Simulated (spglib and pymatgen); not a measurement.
This cell was written in a non-standard basis with a shifted origin.

```
Cs2PrAgF6
1.0
    0.00000     4.80484     4.80484
    4.80484     9.60968     4.80484
   -4.80484     0.00000    -4.80484
Ag Cs F Pr
1 2 6 1
Cartesian
  0.38977   7.60217   4.82786
 -2.01265  10.00459   2.42544
 -2.01265   5.19975   2.42544
 -4.41507   2.79733  -2.28148
  0.38977  10.10251   4.82786
  0.38977   7.60217   2.32751
 -1.91473   7.60217   0.02302
 -4.41507   5.10183   0.02302
 -2.11057   2.79733   0.02302
  0.38977  12.40701   4.82786
```

**Question.** Reduce this cell to its standard setting and name the space group.

**Answer.** Cubic, point group m-3m, Pearson symbol cF40; the primitive cell holds 10 atoms. Sites, in one of the equivalent choices of origin:

Space group Fm-3m (No. 225); a = b = c = 9.6097 Å, α = β = γ = 90.00°

```tsv
atom	site	symmetry	x	y	z
Cs	8c	-43m	0.2500	0.2500	0.2500
Pr	4b	m-3m	0.5000	0.5000	0.5000
Ag	4a	m-3m	0.0000	0.0000	0.0000
F	24e	4m.m	0.0000	0.0000	0.2602
```

The structure is the DFT-relaxed one (GGA, GGA+U or r2SCAN) of Materials Project entry mp-1113230. By spglib and pymatgen, symprec 0.01 Å.
